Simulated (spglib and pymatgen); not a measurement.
## Ce(MgSi)2 in P4/mmm

Space group P4/mmm (No. 123); a = b = 4.2402 Å, c = 5.8219 Å, α = β = γ = 90.00°

```
atom  site  symmetry       x       y       z
----  ----  --------  ------  ------  ------
Ce      1a     4/mmm  0.0000  0.0000  0.0000
Mg      2e      mmm.  0.0000  0.5000  0.5000
Si      2h       4mm  0.5000  0.5000  0.1972
```

The cell is strained by -2 % along [001]; perpendicular directions and fractional coordinates are kept.

### Question
Which space group has the crystal after this change?

### Answer
Tetragonal, point group 4/mmm (order 16, from 16), Pearson symbol tP5. Geometry alone; nothing is said of energy. Sites in one of the equivalent settings:

Space group P4/mmm (No. 123); a = b = 4.240 Å, c = 5.705 Å, α = β = γ = 90.00°

| atom | site | symmetry | x | y | z |
|---|---|---|---|---|---|
| Ce | 1a | 4/mmm | 0.0000 | 0.0000 | 0.0000 |
| Mg | 2e | mmm. | 0.0000 | 0.5000 | 0.5000 |
| Si | 2h | 4mm | 0.5000 | 0.5000 | 0.1972 |

Structure: Materials Project mp-19865, relaxed with DFT. Worked out with spglib and pymatgen to 0.01 Å.
